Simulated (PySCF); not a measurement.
CH4Cl2FNSi, SMILES N[Si](Cl)(Cl)CF.

Geometry: PBE-D3(BJ)/def2-SVP. This is a generated structure with no PubChem entry under its InChIKey; it may be hypothetical. The values are those of a single conformer.

Computed with PBE-D3(BJ)/def2-SVP run with PySCF.

Frequencies are harmonic and unscaled.

```tsv
mode	ν (cm⁻¹)	IR (km/mol)	moving atoms (share of kinetic energy)
1	65	2.4	F 46 %, Cl 24 %, H 14 %, N 10 %
2	107	5.6	Cl 34 %, F 33 %, N 15 %, H 12 %
3	128	10.1	H 37 %, Cl 31 %, C 19 %, F 8 %
4	191	1.3	H 30 %, N 25 %, Cl 18 %, C 11 %, Si 9 %
5	203	0.3	Cl 40 %, H 38 %, Si 10 %
6	215	10.8	Cl 23 %, H 22 %, N 19 %, Si 15 %, F 13 %, C 9 %
7	263	10.9	H 39 %, N 26 %, Cl 21 %
8	336	13.0	Cl 33 %, F 25 %, Si 12 %, C 11 %, H 10 %
9	363	154.5	H 68 %, N 29 %
10	485	53.0	Cl 42 %, Si 27 %, C 14 %
11	571	189.3	Si 66 %, Cl 29 %
12	680	14.7	C 38 %, H 32 %, Si 23 %
13	722	4.7	H 63 %, C 24 %, N 8 %
14	834	97.4	H 61 %, Si 16 %, N 13 %, C 8 %
15	894	109.9	Si 43 %, N 40 %, H 13 %
16	1059	78.5	C 50 %, F 41 %, H 8 %
17	1196	3.4	H 91 %
18	1264	3.4	H 73 %, C 25 %
19	1395	4.9	H 93 %
20	1478	55.0	H 89 %, N 11 %
21	2941	15.6	H 95 %
22	3002	12.1	H 90 %, C 10 %
23	3495	42.5	H 96 %
24	3597	40.2	H 91 %, N 9 %
```
